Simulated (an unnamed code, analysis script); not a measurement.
## Fe3PO7 (Grattarolaite): magnetic anisotropy by several levels: cost of one run

unnamed code; unnamed-code DFT on spinors with self-consistent spin-orbit coupling, moments typed along an axis; PBEsol+U, PAW set soft_1; PAW set soft_1. The cell holds 11 atoms.

The input, input.yaml:

```yaml
crystal:
  lattice:
    - [4.003, 2.3111331276, 2.2876666667]
    - [-4.003, 2.3111331276, 2.2876666667]
    - [0.0, -4.6222662551, 2.2876666667]
  atoms:
    - { symbol: Fe, position: [0.5395, 0.1485, 0.5395], spin: 3.79, spin_axis: [0.0, 0.0, 1.0] }
    - { symbol: Fe, position: [0.5395, 0.5395, 0.1485], spin: 3.79, spin_axis: [0.0, 0.0, 1.0] }
    - { symbol: Fe, position: [0.1485, 0.5395, 0.5395], spin: 3.74, spin_axis: [0.0, 0.0, -1.0] }
[... 2 atom lines left out ...]
    - { symbol: O, position: [0.3895, 0.7668, 0.3895] }
    - { symbol: O, position: [0.3895, 0.3895, 0.7668] }
    - { symbol: O, position: [0.7668, 0.3895, 0.3895] }
    - { symbol: O, position: [0.833, 0.144, 0.833] }
    - { symbol: O, position: [0.833, 0.833, 0.144] }
    - { symbol: O, position: [0.144, 0.833, 0.833] }
kpoints:
  mp_grid: { grid: [4, 4, 4] }
hamiltonian:
  xc: pbesol
  hubbard:
    projectors: ortho-atomic
    sites: [{ species: Fe, l: d, u_eff: 4.5 }]
  pseudopotentials: { kind: paw_fr, paw: { folder: soft_1 }, xc_functional: pbe }
scf:
  occupations: { method: fermi_dirac, width: 0.05 }
  max_iter: 120
  convergence: { dr2_threshold: 1.0e-08 }
basis:
  ecutwfc: 420.0
magnetization:
  noncollinear: true
  spin_orbit: true
output:
  hubbard: { sites: [{ species: Fe, l: d }] }
```

Run with:

```bash
$ dft run input.yaml --threads 1 --pin off --max-ram 2048MiB --backend cpu --events-out ev --progress --plain --runs-dir out
```

For reference, a run of the same kind (11 atoms, 15 k-points, 118 bands, 2,497 plane waves and two-component spinors; 37 SCF cycles) took 7.6 min and 1.1 GiB on the same hardware.

In doubt: warnings of the run leave room for a lower electronic state, so energies may not be the lowest and differences between runs may mislead.

**Question.** How long does this run take on 1 thread of Arm Neoverse V2, shared host, and how much memory does it need?

A cutoff of 420 eV is a sphere of radius 10.5 Å⁻¹, so a cell of 127 Å³ holds about V·G³/6π² = 2,482 plane waves. Symmetry cuts the 4×4×4 mesh from 64 to 36 points. The run has 36 k-points, 118 bands, 2,497 plane waves and two-component spinors. Taking the work of a cycle as k-points × spins × bands × plane waves, that is 2.4 times the reference, or 18 min at the reference's 37 cycles. The run needed as many. One copy of the wavefunctions takes 0.32 GiB at 16 bytes a coefficient, against 0.13 GiB in the reference; grids, projectors and work arrays come on top. Measured: about 18 min, with a peak of 1.6 GiB. The estimate holds within 25 %.

[Logs and program files are shortened in this print: banners, set-up blocks, solver, clock and traceback lines can be left out without a mark of their own.]

[Logs are printed without paths, hosts, clocks, repeated set-up lines and the standing remarks that a program may print on its own settings, such as how far it seeks lower states.]

[Hosts, paths, dates, database ids (printed as entryN), source tags and the programs' standing remarks are cut or masked in the printed files.]
